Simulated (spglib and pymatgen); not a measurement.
## FeO: one structure

```cif
data_Fe2O2
_chemical_formula_sum 'Fe2 O2'
_space_group_name_H-M_alt 'I4/mmm'
_space_group_IT_number 139
_space_group_name_Hall '-I 4 2'
_cell_length_a 3.20421
_cell_length_b 3.20421
_cell_length_c 4.16678
_cell_angle_alpha 90.000
_cell_angle_beta 90.000
_cell_angle_gamma 90.000
loop_
_atom_site_label
_atom_site_type_symbol
_atom_site_symmetry_multiplicity
_atom_site_Wyckoff_symbol
_atom_site_fract_x
_atom_site_fract_y
_atom_site_fract_z
_atom_site_occupancy
Fe1 Fe 2 a 0.00000 0.00000 0.00000 1
O1 O 2 b 0.00000 0.00000 0.50000 1
```

Question: Treat the ions as point charges Fe +2, O -2: what are the Madelung potentials and the lattice sum per formula unit?

Answer: Ewald energy -45.86 eV per FeO (-4424 kJ/mol). Potentials: Fe (2a) -22.93 V, O (2b) 22.93 V (zero of potential: the cell average). This is the point-charge term alone, without repulsion, polarisation or covalency.

Structure: Materials Project mp-715262, relaxed with DFT. By spglib and pymatgen, symprec 0.01 Å.
